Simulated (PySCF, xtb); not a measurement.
C2H3BF2O, SMILES FB1OC[C@H]1F.

xtb with GFN2-xTB at its own geometry gives an orbital gap of 5.56 eV and a dipole moment of 2.41 D.

The structure is a stationary point at B3LYP-D3(BJ)/def2-SVP. The structure was generated by enumeration; whether it is a known compound was not checked.

Problem. What does PBE0/def2-TZVP (PySCF) give? (Estimate from the structure and the level; the computed values follow.)

Solution. gap 8.54 eV (levels -8.80 and -0.27 eV), dipole 2.11 D.
